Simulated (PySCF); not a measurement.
Gas-phase reaction: SbH3 + 2 C2H5 ⇌ Sb(CH3)3 + CH4

Computed with PySCF (xtb for GFN2) and rigid-rotor harmonic-oscillator thermochemistry at 1 bar. S°(298 K) at PBE0/def2-TZVP differs from the NASA 1993 table for C2H5 (+9 J/mol/K); whether the harmonic model or the table's entry is off was not settled. † marks an energy on the PBE0/def2-TZVP geometry and frequencies; other levels use their own. MP2 freezes the core. Open shells (unrestricted): C2H5 (multiplicity 2); the rest are closed-shell singlets. GFN2 has no spin-polarisation term. Sb: scalar-relativistic def2 core potential, no spin-orbit coupling. MP2 isn't extrapolated to the basis-set limit; its ΔH°(298 K) is -404.5 kJ in def2-SVP and -459.7 kJ in def2-TZVPP. The harmonic model lacks anharmonicity and excited electronic states, which grow with temperature; levels with a mode under 35 cm⁻¹ are left out. Internal rotation in C2H5 is treated as a harmonic vibration of one conformer, which makes the entropy rough. Soft modes under 120 cm⁻¹ make the harmonic entropy rough for Sb(CH3)3.

```tsv
level	ΔE electronic, kJ	ΔH°(298 K), kJ	ΔS°(298 K), J/K	ΔG°(1800 K), kJ
GFN2-xTB	-502	-457	-202	-95
HF/def2-TZVP†	-303	-266	-201	89
M06-2X/def2-TZVP†	-470	-433	-201	-78
MP2/def2-SVP†	-442	-404	-201	-49
PBE/def2-TZVP†	-436	-399	-201	-44
PBE0/def2-SVP†	-411	-374	-201	-18
r2SCAN/def2-TZVP†	-418	-381	-201	-26
LDA/def2-TZVP†	-490	-453	-201	-97
ωB97M-V/def2-TZVP†	-456	-419	-201	-63
ωB97X-V/def2-TZVP†	-452	-415	-201	-60
```
ΔH° is lowest at GFN2-xTB and highest at HF/def2-TZVP†. No reference value is set beside these.
